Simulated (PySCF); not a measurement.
A family of related molecules: H2E=E'H2. All species are isolated molecules in the gas phase. One relaxed conformer stands for each flexible species; it need not be the lowest. Strings in code marks are SMILES.

The vertical ionisation energy (Delta-SCF) from two functionals at the same geometries (CAM-B3LYP-D3(BJ)/def2-TZVP), both in PySCF: PBE-D3(BJ)/def2-TZVP and CAM-B3LYP-D3(BJ)/def2-TZVP. Delta-SCF ions had no search for a lower state. 

```csv
species,CAM-B3LYP-D3(BJ)/def2-TZVP (eV)
`[SiH2]=C`,8.79
`[GeH2]=[CH2]`,8.61
`[SiH2]=[SiH2]`,7.98
`C=[NH2+]`,21.29
`[CH2]=[SnH2]`,8.00
```

**Question.** What does PBE-D3(BJ)/def2-TZVP give for each?

**Answer.** 
- `[SiH2]=C`: 8.94
- `[GeH2]=[CH2]`: 8.74
- `[SiH2]=[SiH2]`: 8.08
- `C=[NH2+]`: 21.46
- `[CH2]=[SnH2]`: 8.15
Over these rows, drawn at random from the members with no instability flagged (it was tested for open shells, ions and some series alone), PBE minus CAM-B3LYP-D3(BJ): mean +0.14 eV, from +0.10 eV to +0.17 eV.
